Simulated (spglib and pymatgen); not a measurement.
**Nd$_{2}$NCl$_{3}$: a form to analyse**

This cell was written in a non-standard basis with a shifted origin.

```yaml
crystal:
  lattice:
    - [12.38316, 10.52038, 2.03648]
    - [1.44078, 3.06223, -5.27787]
    - [4.69392, 10.32717, 7.27323]
  atoms:
    - { symbol: Cl, position: [0.86745, 0.39223, 0.95913] }
    - { symbol: Cl, position: [0.00823, 0.60527, 0.53640] }
    - { symbol: Cl, position: [0.50475, 0.60875, 0.53988] }
    - { symbol: Cl, position: [0.64553, 0.11415, 0.11715] }
    - { symbol: Cl, position: [0.00475, 0.10875, 0.53988] }
    - { symbol: Cl, position: [0.36745, 0.59987, 0.95913] }
    - { symbol: Cl, position: [0.50823, 0.10527, 0.53640] }
    - { symbol: Cl, position: [0.86745, 0.09987, 0.39523] }
    - { symbol: Cl, position: [0.14553, 0.61415, 0.68105] }
    - { symbol: Cl, position: [0.36745, 0.89223, 0.39523] }
    - { symbol: Cl, position: [0.14553, 0.32179, 0.11715] }
    - { symbol: Cl, position: [0.64553, 0.82179, 0.68105] }
    - { symbol: N, position: [0.51407, 0.59943, 0.03056] }
    - { symbol: N, position: [0.49891, 0.11459, 0.04572] }
    - { symbol: N, position: [0.01407, 0.09943, 0.03056] }
    - { symbol: N, position: [0.99891, 0.61459, 0.04572] }
    - { symbol: Nd, position: [0.68253, 0.17513, 0.77006] }
    - { symbol: Nd, position: [0.33045, 0.53889, 0.30622] }
    - { symbol: Nd, position: [0.18253, 0.18681, 0.77006] }
    - { symbol: Nd, position: [0.83045, 0.03889, 0.12214] }
    - { symbol: Nd, position: [0.18253, 0.67513, 0.95414] }
    - { symbol: Nd, position: [0.68253, 0.68681, 0.95414] }
    - { symbol: Nd, position: [0.83045, 0.52721, 0.30622] }
    - { symbol: Nd, position: [0.33045, 0.02721, 0.12214] }
```

Question: Determine the space group and list the independent atoms.

Answer: Orthorhombic, point group mmm, Pearson symbol oP24; the primitive cell holds 24 atoms. Sites, in one of the equivalent choices of origin:

Space group Pbcn (No. 60); a = 13.4753 Å, b = 6.8758 Å, c = 6.2697 Å, α = β = γ = 90.00°

| atom | site | symmetry | x | y | z |
|---|---|---|---|---|---|
| Nd | 8d | 1 | 0.5920 | 0.3240 | 0.0058 |
| N | 4c | .2. | 0.0000 | 0.0076 | 0.2500 |
| Cl | 8d | 1 | 0.2819 | 0.3610 | 0.1038 |
| Cl | 4c | .2. | 0.0000 | 0.4983 | 0.2500 |

The structure is the DFT-relaxed one (GGA, GGA+U or r2SCAN) of Materials Project entry mp-28970. By spglib and pymatgen, symprec 0.01 Å.
